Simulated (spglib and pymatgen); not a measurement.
Total pair distribution g(r) of the ideal crystal, all pairs weighted alike, broadened by a Gaussian of σ = 0.08 Å:

```
r (Å) | g(r)
      2.2 |  0.00
      2.3 |  0.01
      2.4 | # 0.19
      2.5 | ######### 1.49
      2.6 | ######################### 4.01
      2.7 | ############################## 4.77
      2.8 | ################ 2.53
      2.9 | ####### 1.17
      3.0 | ######## 1.27
      3.1 | ####### 1.15
      3.2 | ######## 1.21
      3.3 | ####### 1.06
      3.4 | ####### 1.04
      3.5 | ### 0.56
      3.6 | # 0.21
      3.7 | # 0.11
      3.8 |  0.02
      3.9 |  0.03
      4.0 | # 0.11
      4.1 | # 0.11
      4.2 | ## 0.29
      4.3 | ######### 1.40
      4.4 | ############### 2.32
      4.5 | ############# 2.12
      4.6 | ######### 1.39
      4.7 | ##### 0.85
      4.8 | ##### 0.86
      4.9 | ##### 0.86
      5.0 | ######## 1.28
      5.1 | ########## 1.56
      5.2 | ######### 1.41
      5.3 | ######## 1.33
      5.4 | ######## 1.28
      5.5 | ###### 0.88
      5.6 | ###### 0.88
      5.7 | ##### 0.76
      5.8 | ##### 0.72
      5.9 | ####### 1.06
      6.0 | ###### 0.89
```

### Question
Pick the candidate that matches the pair distribution.
(A) ZnS, P3m1 (No. 156), a = b = 3.8079 Å, c = 49.8181 Å, α = β = 90.00°, γ = 120.00°
(B) ZnS, R3m, hexagonal axes (No. 160), a = b = 3.8080 Å, c = 37.3729 Å, α = β = 90.00°, γ = 120.00°
(C) ZnS, R3m, hexagonal axes (No. 160), a = b = 3.8083 Å, c = 56.0308 Å, α = β = 90.00°, γ = 120.00°
(D) Sm2Zn17, P6₃/mmc (No. 194), a = b = 9.0445 Å, c = 8.7333 Å, α = β = 90.00°, γ = 120.00°

### Answer
D, Sm2Zn17, P6₃/mmc (No. 194), a = b = 9.0445 Å, c = 8.7333 Å, α = β = 90.00°, γ = 120.00°

Other candidates: ZnS, DFT-relaxed, Materials Project mp-555410; ZnS, DFT-relaxed, Materials Project mp-555779; ZnS, DFT-relaxed, Materials Project mp-555280.

Structure: Materials Project mp-1198957, relaxed with DFT. By spglib and pymatgen, symprec 0.01 Å.
